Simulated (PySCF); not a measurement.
Gas-phase reaction: GeHF₃ + 4 H → GeH₃F + 2 HF

Energies from PySCF, thermal terms from the rigid-rotor harmonic-oscillator model, ideal gas at 1 bar. † marks an energy on the PBE0/def2-TZVP geometry and frequencies; other levels use their own. CCSD(T) freezes the core. Open shells (unrestricted): H (multiplicity 2); the rest are closed-shell singlets. Ge: all electrons, no relativistic terms. GeHF₃: computed as isolated molecules; such fragments, hydroxides, amides, oligomers or adducts are transient or little studied in the gas. CCSD(T) isn't extrapolated to the basis-set limit; its ΔH°(298 K) is -694.2 kJ in def2-SVP and -741.7 kJ in def2-TZVPP. The harmonic model lacks anharmonicity and excited electronic states, which grow with temperature; levels with a mode under 35 cm⁻¹ are left out.

ΔH° and ΔS° at 298 K: CCSD(T)/def2-SVP† -694 kJ, -154 J/K; CCSD(T)/def2-TZVPP† -742 kJ, -154 J/K; PBE/def2-SVP -664 kJ, -155 J/K; PBE/def2-TZVP† -703 kJ, -154 J/K; PBE0/def2-QZVP† -723 kJ, -154 J/K; ωB97M-V/def2-TZVP† -727 kJ, -154 J/K.

Task: With the heat capacities included, give log10 K (1 bar) at 500, 600, 1000, 1400, 1600 K from CCSD(T)/def2-SVP†, CCSD(T)/def2-TZVPP†, PBE/def2-SVP, PBE/def2-TZVP†, PBE0/def2-QZVP†, ωB97M-V/def2-TZVP†.

Result: 
```tsv
T (K)	CCSD(T)/def2-SVP†	CCSD(T)/def2-TZVPP†	PBE/def2-SVP	PBE/def2-TZVP†	PBE0/def2-QZVP†	ωB97M-V/def2-TZVP†
500	64.2	69.2	61.0	65.1	67.2	67.6
600	51.9	56.1	49.2	52.7	54.4	54.8
1000	27.1	29.6	25.4	27.5	28.6	28.8
1400	16.2	18.0	15.0	16.6	17.3	17.4
1600	12.8	14.3	11.7	13.1	13.7	13.9
```
